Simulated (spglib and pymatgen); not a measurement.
```yaml
crystal:
  lattice:
    - [7.15698, 0.00000, 0.00000]
    - [0.00000, 7.15698, 0.00000]
    - [0.00000, 0.00000, 4.69125]
  atoms:
    - { symbol: Tb, position: [0.00000, 0.50000, 0.20085] }
    - { symbol: Tb, position: [0.50000, 0.00000, 0.79915] }
    - { symbol: Ag, position: [0.00000, 0.00000, 0.00000] }
    - { symbol: Ag, position: [0.50000, 0.50000, 0.00000] }
    - { symbol: Te, position: [0.29797, 0.20203, 0.28390] }
    - { symbol: Te, position: [0.20203, 0.70203, 0.71610] }
    - { symbol: Te, position: [0.70203, 0.79797, 0.28390] }
    - { symbol: Te, position: [0.79797, 0.29797, 0.71610] }
```

### Question
Write the same structure as an XYZ file.

### Answer

```xyz
8
Lattice="7.1570 0.0000 0.0000 0.0000 7.1570 0.0000 0.0000 0.0000 4.6913" Properties=species:S:1:pos:R:3 pbc="T T T"
Tb     0.0000     3.5785     0.9422
Tb     3.5785     0.0000     3.7490
Ag     0.0000     0.0000     0.0000
Ag     3.5785     3.5785     0.0000
Te     2.1326     1.4459     1.3318
Te     1.4459     5.0244     3.3594
Te     5.0244     5.7111     1.3318
Te     5.7111     2.1326     3.3594
```

The structure is the DFT-relaxed one (GGA, GGA+U or r2SCAN) of Materials Project entry mp-3551. Analysis: spglib and pymatgen, 0.01 Å.
